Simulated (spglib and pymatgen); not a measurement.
**Ni$_{3}$Te$_{4}$: a form to analyse**

Space group C2/m (No. 12); a = 12.6352 Å, b = 3.9529 Å, c = 6.7137 Å, α = 90.00°, β = 121.94°, γ = 90.00°

| atom | site | symmetry | x | y | z |
|---|---|---|---|---|---|
| Ni | 2a | 2/m | 0.0000 | 0.0000 | 0.0000 |
| Ni | 4i | m | 0.2522 | 0.0000 | 0.2395 |
| Te | 4i | m | 0.1240 | 0.0000 | 0.7833 |
| Te | 4i | m | 0.1299 | 0.5000 | 0.2940 |

Q: List the spots of the zero-order Laue zone for the beam along [011].

A: one of each Friedel pair, out to 0.81 1/Å (kinematic intensities, thin crystal, no double diffraction; above 0.5 % of the strongest):

| hkl | g (1/Å) | d (Å) | I (%) |
|---|---|---|---|
| 200 | 0.187 | 5.361 | 5.5 |
| 1 1 -1 | 0.294 | 3.406 | 1.4 |
| 1 -1 1 | 0.348 | 2.877 | 55 |
| 3 1 -1 | 0.348 | 2.873 | 100 |
| 400 | 0.373 | 2.680 | 31 |
| 3 -1 1 | 0.474 | 2.108 | 52 |
| 5 1 -1 | 0.475 | 2.105 | 62 |
| 0 2 -2 | 0.616 | 1.624 | 39 |
| 4 2 -2 | 0.616 | 1.623 | 22 |
| 5 -1 1 | 0.632 | 1.583 | 37 |
| 7 1 -1 | 0.632 | 1.582 | 15 |
| 2 -2 2 | 0.695 | 1.438 | 25 |
| 6 2 -2 | 0.696 | 1.437 | 20 |
| 800 | 0.746 | 1.340 | 50 |
| 9 1 -1 | 0.802 | 1.247 | 0.5 |
| 4 -2 2 | 0.811 | 1.234 | 10.0 |

Coordinates from mp-1220085 of the Materials Project (computed, not measured). By spglib and pymatgen, symprec 0.01 Å.
